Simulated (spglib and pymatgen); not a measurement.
```cif
data_Ba2P4Ru4
_chemical_formula_sum 'Ba2 P4 Ru4'
_space_group_name_H-M_alt 'I4/mmm'
_space_group_IT_number 139
_space_group_name_Hall '-I 4 2'
_cell_length_a 4.03674
_cell_length_b 4.03674
_cell_length_c 12.30929
_cell_angle_alpha 90.000
_cell_angle_beta 90.000
_cell_angle_gamma 90.000
loop_
_atom_site_label
_atom_site_type_symbol
_atom_site_symmetry_multiplicity
_atom_site_Wyckoff_symbol
_atom_site_fract_x
_atom_site_fract_y
_atom_site_fract_z
_atom_site_occupancy
Ba1 Ba 2 a 0.00000 0.00000 0.00000 1
P1 P 4 e 0.00000 0.00000 0.34177 1
Ru1 Ru 4 d 0.00000 0.50000 0.25000 1
```

**Question.** Describe the stacking of atomic layers parallel to (100) and the surface mesh of an ideal cut.

**Answer.** Surface mesh 4.037 Å × 12.309 Å, angle 90.0°, area 49.69 Å². The stacking repeats (up to a lateral shift) every 2.018 Å. Layers (atoms within 0.1 Å grouped), per mesh:

```csv
layer,height (Å),atoms,gap to next (Å)
1,0.00,Ba P2 Ru2,2.02
```

Coordinates from mp-4484 of the Materials Project (computed, not measured). Worked out with spglib and pymatgen to 0.01 Å.
